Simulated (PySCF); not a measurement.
Gas-phase reaction: GeH4 + 2 Cl ⇌ GeH2Cl2 + H2

Method: PySCF energies plus ideal-gas RRHO corrections (1 bar). † marks an energy on the PBE0/def2-TZVP geometry and frequencies. MP2 freezes the core. Open shells (unrestricted): Cl (multiplicity 2, electronic degeneracy 6); the rest are closed-shell singlets. Spin-orbit splitting is ignored; it lowers the true energy and changes the entropy of Cl. B3LYP is the form with VWN-RPA correlation. Ge: all electrons, no relativistic terms. MP2 isn't extrapolated to the basis-set limit; its ΔH°(298 K) is -500.6 kJ in def2-SVP and -561.3 kJ in def2-TZVPP. The harmonic model lacks anharmonicity and excited electronic states, which grow with temperature; levels with a mode under 35 cm⁻¹ are left out.

ΔH° and ΔS° at 298 K: B3LYP/def2-TZVP† -513 kJ, -123 J/K; MP2/def2-SVP† -501 kJ, -123 J/K; MP2/def2-TZVPP† -561 kJ, -123 J/K.

Task: With the heat capacities included, give log10 K (1 bar) at 500, 1200, 1400, 2000, 2500 K from B3LYP/def2-TZVP†, MP2/def2-SVP†, MP2/def2-TZVPP†.

Result: 
| T (K) | B3LYP/def2-TZVP† | MP2/def2-SVP† | MP2/def2-TZVPP† |
|---|---|---|---|
| 500 | 47.2 | 46.0 | 52.3 |
| 1200 | 16.1 | 15.6 | 18.3 |
| 1400 | 13.0 | 12.5 | 14.8 |
| 2000 | 7.2 | 6.9 | 8.5 |
| 2500 | 4.5 | 4.3 | 5.6 |
